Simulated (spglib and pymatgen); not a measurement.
```
HoGa3
1.0
    6.07559     0.00000     0.00000
   -3.03779     5.26162     0.00000
    0.00000     0.00000     9.35141
Ho Ga
4 12
Direct
  0.00000   0.00000   0.50000
  0.00000   0.00000   0.00000
  0.33333   0.66667   0.25000
  0.66667   0.33333   0.75000
  0.50000   0.50000   0.50000
  0.00000   0.50000   0.00000
  0.50000   0.00000   0.50000
  0.50000   0.50000   0.00000
  0.00000   0.50000   0.50000
  0.50000   0.00000   0.00000
  0.81360   0.62720   0.25000
  0.18640   0.37280   0.75000
  0.18640   0.81360   0.75000
  0.81360   0.18640   0.25000
  0.37280   0.18640   0.25000
  0.62720   0.81360   0.75000
```

**Question.** Determine the space group and list the independent atoms.

**Answer.** Hexagonal, point group 6/mmm, Pearson symbol hP16; the primitive cell holds 16 atoms. Sites, in one of the equivalent choices of origin:

Space group P6₃/mmc (No. 194); a = 6.076 Å, b = 6.076 Å, c = 9.351 Å, α = 90.00°, β = 90.00°, γ = 120.00°

```
atom  site  symmetry       x       y       z
----  ----  --------  ------  ------  ------
Ho      2a      -3m.  0.0000  0.0000  0.0000
Ho      2c      -6m2  0.3333  0.6667  0.2500
Ga      6g     .2/m.  0.5000  0.5000  0.5000
Ga      6h       mm2  0.3728  0.1864  0.2500
```

The structure is the DFT-relaxed one (GGA, GGA+U or r2SCAN) of Materials Project entry mp-1188285. (spglib and pymatgen; tolerance 0.01 Å.)
